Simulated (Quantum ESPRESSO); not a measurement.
**Converging the k-point mesh: NaCl (I4mm, 2 atoms in the cell)**

```
CELL_PARAMETERS angstrom
      0.00000     2.82846     2.82846
      2.82846     0.00000     2.82846
      2.82846     2.82846     0.00000
ATOMIC_POSITIONS crystal
  Na 0.00884 0.00884 0.99116
  Cl 0.50000 0.50000 0.50000
```

Computed with PBE, PseudoDojo standard norm-conserving (PBE) pseudopotentials (plane waves; Quantum ESPRESSO 7.5).

Base settings: ecutwfc = 90 Ry; occupations = smearing; smearing = fermi-dirac; degauss = 0.000734986 Ry; potentials = {Na: Na.upf, Cl: Cl.upf}; K_POINTS = automatic 6 6 6 0 0 0; conv_thr = 1e-08 Ry.

The second cell is the first with its lattice scaled by 0.98.

Only quantities that move along the ladder and can be compared are tabulated.

The count of work is k-points × plane waves × bands × iterations; it is no time. Core times come from one kind of shared machine, to one figure; runs under 30 s give none.

The starting cell has typed, rounded lattice constants, without a prior relaxation at this level. Its lattice was rescaled by up to half a per cent. One atom was moved a little off its site on purpose.

| K_POINTS | free energy less the last step's (meV/atom) | energy of the compressed cell less the first (meV/atom) | pressure (GPa) | gap on the mesh (eV) | count of work / last | core time / last (rough) |
|---|---|---|---|---|---|---|
| automatic 2 2 2 0 0 0 | 125.74 | 29.20 | 2.48 | 4.994 | 0.0048 | – |
| automatic 3 3 3 0 0 0 | 8.89 | 13.52 | 0.74 | 5.065 | 0.0072 | – |
| automatic 4 4 4 0 0 0 | 0.83 | 12.00 | 0.58 | 5.073 | 0.016 | – |
| automatic 5 5 5 0 0 0 | 0.09 | 11.82 | 0.56 | 5.074 | 0.022 | – |
| automatic 6 6 6 0 0 0 | 0.01 | 11.80 | 0.56 | 5.074 | 0.036 | – |
| automatic 7 7 7 0 0 0 | 0.00 | 11.80 | 0.56 | 5.074 | 0.048 | 0.08 |
| automatic 8 8 8 0 0 0 | 0.00 | 11.80 | 0.56 | 5.074 | 0.071 | – |
| automatic 9 9 9 0 0 0 | 0.00 | 11.80 | 0.56 | 5.074 | 0.090 | 0.1 |
| automatic 11 11 11 0 0 0 | 0.00 | 11.80 | 0.56 | 5.074 | 0.15 | 0.2 |
| automatic 13 13 13 0 0 0 | 0.00 | 11.80 | 0.56 | 5.074 | 0.24 | 0.4 |
| automatic 16 16 16 0 0 0 | 0.00 | 11.80 | 0.56 | 5.074 | 0.42 | 0.4 |
| automatic 18 18 18 0 0 0 | 0.00 | 11.80 | 0.56 | 5.074 | 0.58 | 1.0 |
| automatic 22 22 22 0 0 0 | 0.00 | 11.80 | 0.56 | 5.074 | 1.0 | 1 |

Coarsest K_POINTS that holds the pressure within 0.05 GPa of the last step, with all finer ones: automatic 4 4 4 0 0 0, at 0.016 of the last step's count of work; the step before is off by 0.19 GPa.

Coarsest K_POINTS that holds the free energy within 0.5 meV/atom of the last step, with all finer ones: automatic 5 5 5 0 0 0, at 0.022 of the last step's count of work; the step before is off by 0.83 meV/atom.
